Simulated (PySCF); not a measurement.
Gas-phase reaction: WF₄NH + 2 HF → WF₆ + 3 H + N

Method: PySCF energies (xtb for GFN2) plus ideal-gas RRHO corrections (1 bar). † marks an energy on the PBE0/def2-TZVP geometry and frequencies; other levels use their own. CCSD(T) freezes the core. Open shells (unrestricted): H (multiplicity 2), N (multiplicity 4); the rest are closed-shell singlets. GFN2 has no spin-polarisation term. W: scalar-relativistic def2 core potential, no spin-orbit coupling. WF₄NH: computed as isolated molecules; such fragments, hydroxides, amides, oligomers or adducts are transient or little studied in the gas. CCSD(T) isn't extrapolated to the basis-set limit. The harmonic model lacks anharmonicity and excited electronic states, which grow with temperature; levels with a mode under 35 cm⁻¹ are left out. Soft modes under 120 cm⁻¹ make the harmonic entropy rough for WF₄NH. Warning, large T1 diagnostic: WF₆ (CCSD(T)/def2-SVP†).

```csv
level,"ΔE electronic, kJ","ΔH°(298 K), kJ","ΔS°(298 K), J/K","ΔG°(600 K), kJ"
BLYP/def2-TZVP†,1094,1031,156,933
CCSD(T)/def2-SVP†,1021,958,156,860
GFN2-xTB,1164,1104,165,1001
M06-2X/def2-TZVP†,1113,1050,156,952
PBE/def2-TZVP†,1092,1029,156,931
PBE0/def2-QZVP†,1093,1030,156,932
PBE0/def2-TZVP,1079,1016,156,919
r2SCAN/def2-TZVP†,1041,978,156,881
LDA/def2-TZVP†,1204,1141,156,1044
ωB97M-V/def2-TZVP†,1090,1027,156,930
```
ΔH° is lowest at CCSD(T)/def2-SVP† and highest at LDA/def2-TZVP†. No reference value is set beside these.
